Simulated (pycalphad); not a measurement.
All values are pycalphad results on the COST 507 light-alloy database (1999) (1 atm), not direct measurements. The database dates from 1999; later assessments differ in places, in temperatures and in the compounds included. Not assessed as a whole: an extrapolation from subsystems, which can miss ternary compounds. Phase fractions are per mole of atoms.

Give the equilibrium state of Mg-9.61Al-0.33Cu-7.36Li (at.%) at 527 °C.


```
T = 800.00 K, P = 101325 Pa, N = 1 mol of atoms
G = -37281 J/mol, H = 16203 J/mol, S = 66.86 J/(mol K)  (SER reference)
chemical potentials (J/mol): Mg -34391, Al -45690, Cu -87962, Li -56492
phase             fraction      x(Mg)      x(Al)      x(Cu)      x(Li)
HCP_A3              0.5522     0.8987     0.0434   1.24e-05     0.0580
LIQUID              0.4478     0.7386     0.1611     0.0074     0.0929
```

Give the equilibrium state of Mg-9.61Al-0.33Cu-7.36Li (at.%) at 177 °C.

hcp, fraction 0.835, with 1.6 Al, <0.01 Cu, 0.49 Li at.%; ALLI, fraction 0.141, with 50.6 Al, no Cu, 49.2 Li at.%; TAU, fraction 0.017, with 48.0 Al, 12.1 Cu, no Li at.%; QPHASE, fraction 0.007, with 43.8 Al, 18.7 Cu, no Li at.%.

Database names, with the compositions (at.%) that they take in these runs: QPHASE: Al 44 Mg 37 Cu 19; ALLI: Al 49-51 Li 49 Mg 0-2; TAU: Al 48-50 Mg 40 Cu 11. HCP_A3 is hcp. An entry "none" or "no" means that the model of the phase leaves that element out.
